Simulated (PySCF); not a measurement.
Gas-phase reaction: 2 SiOF2 + SiO2 = 3 Si + 4 FO

Computed with PySCF and rigid-rotor harmonic-oscillator thermochemistry at 1 bar. † marks an energy on the PBE0/def2-TZVP geometry and frequencies. CCSD(T) freezes the core. Open shells (unrestricted): Si (multiplicity 3), FO (multiplicity 2); the rest are closed-shell singlets. Spin-orbit splitting is ignored; it lowers the true energy and changes the entropy of Si, FO. B3LYP is the form with VWN-RPA correlation. SiOF2: computed as isolated molecules; such fragments, hydroxides, amides, oligomers or adducts are transient or little studied in the gas. CCSD(T) isn't extrapolated to the basis-set limit. Warning, large T1 diagnostic: SiO2 (CCSD(T)/def2-TZVPP†).

| level | ΔH°(298 K), kJ |
|---|---|
| B3LYP/def2-TZVP† | ? |
| BLYP/def2-TZVP† | 3650 |
| CCSD(T)/def2-TZVPP† | ? |
| HF/def2-TZVP† | 3230 |
| M06-2X/def2-TZVP† | 3880 |
| PBE0/def2-SVP† | ? |
| ωB97M-V/def2-TZVP† | 3804 |

Some entries are withheld; supply them.


- B3LYP/def2-TZVP†, ΔH°(298 K), kJ: 3706
- CCSD(T)/def2-TZVPP†, ΔH°(298 K), kJ: 3779
- PBE0/def2-SVP†, ΔH°(298 K), kJ: 3475
